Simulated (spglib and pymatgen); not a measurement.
Total pair distribution g(r) of the ideal crystal, all pairs weighted alike, broadened by a Gaussian of σ = 0.08 Å:

```json
[
 {"r (Å)": "1.9", "g(r)": "0.00"},
 {"r (Å)": "2.0", "g(r)": "0.15"},
 {"r (Å)": "2.1", "g(r)": "1.17"},
 {"r (Å)": "2.2", "g(r)": "1.92"},
 {"r (Å)": "2.3", "g(r)": "0.84"},
 {"r (Å)": "2.4", "g(r)": "1.22"},
 {"r (Å)": "2.5", "g(r)": "1.95"},
 {"r (Å)": "2.6", "g(r)": "1.07"},
 {"r (Å)": "2.7", "g(r)": "0.66"},
 {"r (Å)": "2.8", "g(r)": "1.69"},
 {"r (Å)": "2.9", "g(r)": "2.83"},
 {"r (Å)": "3.0", "g(r)": "2.79"},
 {"r (Å)": "3.1", "g(r)": "1.85"},
 {"r (Å)": "3.2", "g(r)": "0.87"},
 {"r (Å)": "3.3", "g(r)": "0.17"},
 {"r (Å)": "3.4", "g(r)": "0.31"},
 {"r (Å)": "3.5", "g(r)": "0.76"},
 {"r (Å)": "3.6", "g(r)": "0.40"},
 {"r (Å)": "3.7", "g(r)": "0.04"},
 {"r (Å)": "3.8", "g(r)": "0.00"},
 {"r (Å)": "3.9", "g(r)": "0.10"},
 {"r (Å)": "4.0", "g(r)": "0.79"},
 {"r (Å)": "4.1", "g(r)": "1.69"},
 {"r (Å)": "4.2", "g(r)": "1.52"},
 {"r (Å)": "4.3", "g(r)": "0.80"},
 {"r (Å)": "4.4", "g(r)": "0.53"},
 {"r (Å)": "4.5", "g(r)": "1.13"},
 {"r (Å)": "4.6", "g(r)": "2.04"},
 {"r (Å)": "4.7", "g(r)": "1.44"},
 {"r (Å)": "4.8", "g(r)": "0.64"},
 {"r (Å)": "4.9", "g(r)": "0.81"},
 {"r (Å)": "5.0", "g(r)": "2.05"},
 {"r (Å)": "5.1", "g(r)": "1.97"},
 {"r (Å)": "5.2", "g(r)": "0.75"},
 {"r (Å)": "5.3", "g(r)": "0.61"},
 {"r (Å)": "5.4", "g(r)": "0.96"},
 {"r (Å)": "5.5", "g(r)": "0.43"},
 {"r (Å)": "5.6", "g(r)": "0.27"},
 {"r (Å)": "5.7", "g(r)": "0.80"},
 {"r (Å)": "5.8", "g(r)": "2.00"},
 {"r (Å)": "5.9", "g(r)": "2.21"},
 {"r (Å)": "6.0", "g(r)": "0.87"}
]
```

### Question
Which structure gives this pair distribution?
A. Nb3Al2C, P4₁32 (No. 213), a = b = c = 7.1302 Å, α = β = γ = 90.00°
B. Nb3Cr3C, Fd-3m, origin choice 1 (No. 227), a = b = c = 11.5649 Å, α = β = γ = 90.00°
C. Nb4CrS8, P6₃/mmc (No. 194), a = b = 6.7003 Å, c = 12.1163 Å, α = β = 90.00°, γ = 120.00°
D. Nb3CrS6, P6₃22 (No. 182), a = b = 5.8043 Å, c = 12.2212 Å, α = β = 90.00°, γ = 120.00°

### Answer
B, Nb3Cr3C, Fd-3m, origin choice 1 (No. 227), a = b = c = 11.5649 Å, α = β = γ = 90.00°

Other candidates: Nb4CrS8, DFT-relaxed, Materials Project mp-5306; Nb3Al2C, DFT-relaxed, Materials Project mp-1190604; Nb3CrS6, DFT-relaxed, Materials Project mp-1189260.

Coordinates from mp-17768 of the Materials Project (computed, not measured). Analysis: spglib and pymatgen, 0.01 Å.
